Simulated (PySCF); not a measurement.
C4H14AlN, triplet, at a GFN2-xTB geometry (such geometries of metal compounds can be far from the true shape) (a higher spin typed on purpose: for a closed-shell molecule this is an excited state); CCSD(T)/STO-3G (PySCF).

Here is a job for PySCF.
```python
from pyscf import gto, scf, cc

mol = gto.Mole()
mol.atom = '''
    Al    1.265225   -0.097680    1.350691
    H     0.962691   -1.683637    1.248548
    H     2.765998   -0.444134    0.621534
    H     2.335810    1.114305    0.531482
    C    -1.983199   -0.400321    0.867847
    C    -1.165899   -0.699061   -0.377841
    N     0.032661    0.132665   -0.482539
    C     0.851029   -0.353100   -1.580086
    C    -0.311103    1.527713   -0.698752
    H    -1.301457   -0.367831    1.724639
    H    -2.509036    0.548486    0.795599
    H    -2.716320   -1.187008    1.024064
    H    -0.822742   -1.734132   -0.321021
    H    -1.784767   -0.587761   -1.282144
    H     1.194612   -1.358632   -1.340033
    H     1.723953    0.286861   -1.689805
    H     0.297358   -0.374786   -2.525899
    H    -0.926758    1.661264   -1.595918
    H    -0.847407    1.912030    0.167110
    H     0.606544    2.104780   -0.806377
'''
mol.basis = 'sto-3g'
mol.charge = 0
mol.spin = 2
mol.verbose = 4
mol.build()

mf = scf.UHF(mol)
mf.kernel()

mycc = cc.CCSD(mf)
mycc.kernel()
et = mycc.ccsd_t()
print('E(CCSD(T)) = %.10f' % (mycc.e_tot + et))
```

What the program printed (banner, timings and long lists left out):

```
PySCF version 2.14.0

[INPUT] verbose = 4
[INPUT] num. atoms = 20
[INPUT] num. electrons = 58
[INPUT] charge = 0
[INPUT] spin (= nelec alpha-beta = 2S) = 2
[INPUT] symmetry False subgroup None
[INPUT] Mole.unit = angstrom
[INPUT] Symbol           X                Y                Z      unit          X                Y                Z       unit  Magmom
[...]
nuclear repulsion = 328.372143838097
number of shells = 34
number of NR pGTOs = 144
number of NR cGTOs = 48
basis = sto-3g
ecp = {}

******** <class 'pyscf.scf.uhf.UHF'> ********
method = UHF
initial guess = minao
damping factor = 0
level_shift factor = 0
DIIS = <class 'pyscf.scf.diis.CDIIS'>
diis_start_cycle = 1
diis_space = 8
diis_damp = 0
SCF conv_tol = 1e-09
SCF conv_tol_grad = None
SCF max_cycles = 50
direct_scf = True
direct_scf_tol = 1e-13
number electrons alpha = 30  beta = 28
Set gradient conv threshold to 3.16228e-05
init E= -450.994648721772

cycle= 1 E= -450.223451329946  delta_E= 0.771  |g|= 0.235  |ddm|= 3.61
cycle= 2 E= -450.288003927505  delta_E= -0.0646  |g|= 0.0755  |ddm|= 0.48
cycle= 3 E= -450.295943335142  delta_E= -0.00794  |g|= 0.0228  |ddm|= 0.193
cycle= 4 E= -450.296839253238  delta_E= -0.000896  |g|= 0.00787  |ddm|= 0.066
cycle= 5 E= -450.296986329226  delta_E= -0.000147  |g|= 0.00253  |ddm|= 0.0304
cycle= 6 E= -450.297004672108  delta_E= -1.83e-05  |g|= 0.00101  |ddm|= 0.0109
cycle= 7 E= -450.297007708908  delta_E= -3.04e-06  |g|= 0.000394  |ddm|= 0.00469
cycle= 8 E= -450.297008164315  delta_E= -4.55e-07  |g|= 0.000154  |ddm|= 0.0019
cycle= 9 E= -450.297008233915  delta_E= -6.96e-08  |g|= 4.98e-05  |ddm|= 0.000796
cycle= 10 E= -450.297008240483  delta_E= -6.57e-09  |g|= 1.79e-05  |ddm|= 0.000238
cycle= 11 E= -450.297008241279  delta_E= -7.96e-10  |g|= 6.99e-06  |ddm|= 7.38e-05
Extra cycle  E= -450.297008241383  delta_E= -1.03e-10  |g|= 4.29e-06  |ddm|= 1.91e-05
converged SCF energy = -450.297008241383  <S^2> = 2.0395532  2S+1 = 3.0262539

******** <class 'pyscf.cc.uccsd.UCCSD'> ********
CC2 = 0
CCSD nocc = (np.int64(30), np.int64(28)), nmo = (48, 48)
max_cycle = 50
direct = 0
conv_tol = 1e-07
conv_tol_normt = 1e-06
diis_space = 6
diis_start_cycle = 0
diis_start_energy_diff = 1e+09
Init t2, MP2 energy = -0.295843729048751
Init E_corr(UCCSD) = -0.29584372907442
cycle = 1  E_corr(UCCSD) = -0.358358777778838  dE = -0.0625150487  norm(t1,t2) = 0.0993695
cycle = 2  E_corr(UCCSD) = -0.379100082690182  dE = -0.0207413049  norm(t1,t2) = 0.0412628
cycle = 3  E_corr(UCCSD) = -0.393083186942009  dE = -0.0139831043  norm(t1,t2) = 0.0206644
cycle = 4  E_corr(UCCSD) = -0.393099156649403  dE = -1.59697074e-05  norm(t1,t2) = 0.00557022
cycle = 5  E_corr(UCCSD) = -0.393044624943807  dE = 5.45317056e-05  norm(t1,t2) = 0.00182669
cycle = 6  E_corr(UCCSD) = -0.393081495340109  dE = -3.68703963e-05  norm(t1,t2) = 0.000686027
cycle = 7  E_corr(UCCSD) = -0.393069590104092  dE = 1.1905236e-05  norm(t1,t2) = 0.000215845
cycle = 8  E_corr(UCCSD) = -0.393069994423563  dE = -4.0431947e-07  norm(t1,t2) = 8.77243e-05
cycle = 9  E_corr(UCCSD) = -0.393070582927861  dE = -5.88504298e-07  norm(t1,t2) = 4.34189e-05
cycle = 10  E_corr(UCCSD) = -0.393070884870527  dE = -3.01942667e-07  norm(t1,t2) = 1.84801e-05
cycle = 11  E_corr(UCCSD) = -0.393070342853739  dE = 5.42016789e-07  norm(t1,t2) = 8.1179e-06
cycle = 12  E_corr(UCCSD) = -0.393069886039647  dE = 4.56814092e-07  norm(t1,t2) = 4.25807e-06
cycle = 13  E_corr(UCCSD) = -0.393069782772314  dE = 1.03267333e-07  norm(t1,t2) = 1.92561e-06
cycle = 14  E_corr(UCCSD) = -0.393069815211289  dE = -3.24389753e-08  norm(t1,t2) = 9.07536e-07
UCCSD converged
E(UCCSD) = -450.690078056594  E_corr = -0.3930698152112893
UCCSD(T) correction = -0.00372663415620719
E(CCSD(T)) = -450.6938046908
```
